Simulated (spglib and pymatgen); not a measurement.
ReGeAs: a form to analyse

Space group C2/m (No. 12); a = 9.1914 Å, b = 3.2369 Å, c = 7.8052 Å, α = γ = 90.00°, β = 120.90°

| atom | site | symmetry | x | y | z |
|---|---|---|---|---|---|
| Re | 4i | m | 0.1605 | 0.0000 | 0.2108 |
| Ge | 4i | m | 0.3967 | 0.0000 | 0.1041 |
| As | 4i | m | 0.1411 | 0.0000 | 0.5275 |

Task: Compute the powder pattern for Cu Kα radiation (λ = 1.54184 Å).

Result: Simulated powder pattern, Cu Kα, λ = 1.54184 Å (kinematic, ideal powder, no thermal factors, no anomalous dispersion; the 30 strongest lines at most, above 1 %, up to 2θ = 90°):

```tsv
2θ (°)	d (Å)	I/Imax (%)	hkl
19.39	4.578	50	(-2 0 1)
22.55	3.943	15	(200)
24.49	3.634	19	(-2 0 2)
29.84	2.995	20	(110)
30.22	2.957	24	(-1 1 1)
34.54	2.597	25	(-2 0 3)
35.13	2.554	100	(111)
36.13	2.486	11	(-1 1 2)
40.40	2.232	29	(003)
40.52	2.226	17	(-4 0 1)
40.76	2.214	12	(-3 1 1)
41.65	2.169	41	(-3 1 2)
42.85	2.110	31	(-4 0 3)
44.34	2.043	35	(112)
44.39	2.041	46	(310)
45.71	1.985	30	(-1 1 3)
46.03	1.972	26	(400)
46.81	1.941	16	(-2 0 4)
46.84	1.940	32	(-3 1 3)
56.88	1.619	18	(203)
56.89	1.618	25	(020)
57.73	1.597	12	(-5 1 2)
69.45	1.353	11	(114)
72.08	1.310	11	(023)
73.78	1.284	13	(-4 2 3)
74.53	1.273	13	(511)
76.09	1.251	12	(420)
78.63	1.217	18	(-7 1 3)
81.48	1.181	14	(-5 1 6)
84.69	1.145	13	(223)+(-8 0 4)
```

The structure is the DFT-relaxed one (GGA, GGA+U or r2SCAN) of Materials Project entry mp-1219536. Worked out with spglib and pymatgen to 0.01 Å.
